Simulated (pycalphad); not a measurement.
Computed with pycalphad from the COST 507 light-alloy database (1999), at 1 atm. The data set is of 1999 and partly superseded.

Task: How does the equilibrium phase assembly of Al-18.15Sn (at.%) change on cooling from 1600 K to 350 K?

Result: 
| T (K) | phases above | phases below |
|---|---|---|
| 872.2 | LIQUID | FCC_A1 + LIQUID |
| 501.9 | FCC_A1 + LIQUID | BCT_A5 + FCC_A1 |
Changes were sought between steps of 50 K, so a narrower field can be missed.

FCC_A1 is fcc; BCT_A5 is bct (Sn).
